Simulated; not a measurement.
An input for the program (GeSe (Pnma)):

```yaml
crystal:
  lattice:
    - [10.79, 0.0, 0.0]
    - [0.0, 3.82, 0.0]
    - [0.0, 0.0, 4.38]
  atoms:
    - { symbol: Ge, position: [0.121, 0.75, 0.894] }
    - { symbol: Ge, position: [0.621, 0.75, 0.606] }
    - { symbol: Ge, position: [0.379, 0.25, 0.394] }
    - { symbol: Ge, position: [0.879, 0.25, 0.106] }
    - { symbol: Se, position: [0.852, 0.75, 0.497] }
    - { symbol: Se, position: [0.352, 0.75, 0.003] }
    - { symbol: Se, position: [0.648, 0.25, 0.997] }
    - { symbol: Se, position: [0.148, 0.25, 0.503] }
kpoints:
  mp_grid: { grid: [2, 4, 4] }
hamiltonian:
  xc: pbe
scf:
  occupations: { method: fixed }
gw:
  n_empty_bands: 2130
  ecut_chi: 300
  qp_bands: [v2, c2]
  qp_kpoints: band_edges
  screening: { model: contour_deformation }
```

The database entry behind the starting cell differs from later determinations by our own check (about 0.3 % short), so it need not match the best structure at ambient conditions.

```sh
dft run input.yaml --threads 3 --pin off --max-ram 64512MiB --backend cuda --events-out ev --progress --plain --runs-dir out --devices 1 --max-vram 24GiB  # rebuilt from the run's record
```

Question: How long will it take on 1 × NVIDIA H100 80GB HBM3 (shared by 3 runs) with 3 threads of AMD EPYC 7R13 (Zen 3), shared host, and how much memory?

It took 5.7 min; on shared hardware allow 2.9 min to 11 min. Peak host memory was 16 GiB. The sizes that set the cost: 3547 plane waves a state, 18 irreducible k points, 2190 bands summed, 2145 plane waves in the screening and 6 SCF cycles.

The screening grows as filled bands × empty bands × pairs of k points, times the square of the screening basis for the matrix.

[Paths, hosts, dates, memory and timing lines, banners, echoed tables and standing remarks are left out of the program output.]

[Logs are printed without paths, hosts, clocks, repeated set-up lines and the standing remarks that a program may print on its own settings, such as how far it seeks lower states.]

[Runs of the session that timed out or met a known fault of the program may be left out.]

[Cells called generated may have been cut or substituted from an entry of the Crystallography Open Database or the Materials Project.]

[Hosts, paths, dates, database ids (printed as entryN), source tags and the programs' standing remarks are cut or masked in the printed files.]
